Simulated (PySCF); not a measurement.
Gas-phase reaction: 6 Si2H5 + 3 Si = 5 c-Si3H6

Energies from PySCF, thermal terms from the rigid-rotor harmonic-oscillator model, ideal gas at 1 bar. † marks an energy on the PBE0/def2-TZVP geometry and frequencies; other levels use their own. Open shells (unrestricted): Si2H5 (multiplicity 2), Si (multiplicity 3); the rest are closed-shell singlets. Spin-orbit splitting is ignored; it lowers the true energy and changes the entropy of Si. B3LYP is the form with VWN-RPA correlation. Si2H5, c-Si3H6: computed as isolated molecules; such fragments, hydroxides, amides, oligomers or adducts are transient or little studied in the gas.

PBE/def2-SVP gives ΔH°(298 K) = -1466 kJ.

### Question
What do BLYP/def2-TZVP†, LDA/def2-TZVP†, B3LYP/def2-TZVP† give?

### Answer
BLYP/def2-TZVP†: -1272 kJ; LDA/def2-TZVP†: -1766 kJ; B3LYP/def2-TZVP†: -1296 kJ. For scale, ΔH°(298 K) is -1466 kJ at this level, -1437 kJ at ωB97M-V/def2-TZVP†, and runs from -1766 to -694 kJ over the 20 levels computed († marks an energy on the PBE0/def2-TZVP geometry).
